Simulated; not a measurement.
A run for the program: R-CCSD(T)/cc-pVDZ on C4H10O (SMILES CCOCC), a point of a torsion scan.

Input for the program:
```yaml
crystal:
  periodic: [false, false, false]
  atoms:
    - {symbol: C, position_ang: [2.42426839, -0.32989655, 0.15023768]}
    - {symbol: C, position_ang: [1.14533429, 0.49625648, 0.01513849]}
    - {symbol: O, position_ang: [0.05350968, -0.04571953, 0.72839592]}
    - {symbol: C, position_ang: [0.02873792, 0.21867057, 2.11532777]}
    - {symbol: C, position_ang: [-0.47416856, 1.62122887, 2.45639530]}
    - {symbol: H, position_ang: [2.79454765, -0.31647191, 1.17279035]}
    - {symbol: H, position_ang: [2.22836208, -1.36057349, -0.13376117]}
    - {symbol: H, position_ang: [3.19286663, 0.07828258, -0.50041929]}
    - {symbol: H, position_ang: [1.33647630, 1.53363044, 0.31876153]}
    - {symbol: H, position_ang: [0.82174465, 0.49843405, -1.02958291]}
    - {symbol: H, position_ang: [1.01849984, 0.05794533, 2.56258452]}
    - {symbol: H, position_ang: [-0.65897679, -0.52526182, 2.52712452]}
    - {symbol: H, position_ang: [-0.57007836, 1.72170485, 3.53408769]}
    - {symbol: H, position_ang: [-1.44489003, 1.78639033, 1.99615327]}
    - {symbol: H, position_ang: [0.21354581, 2.38406483, 2.09869487]}
basis:
  gaussian:
    orbitals: cc-pVDZ
magnetization: {spin_polarized: false}
correlation: {method: ccsd_t, electrons: outside_noble_gas}
scf: {lower_state_search: off}
```

Question: Predict the final total energy.

Answer: -233.0076 hartree (reference determinant -232.1561, T1 diagnostic 0.009).

Question: How many basis functions does it have, and what does it roughly cost on one machine?

Answer: 120 functions; about 22 core-seconds (a rough figure).
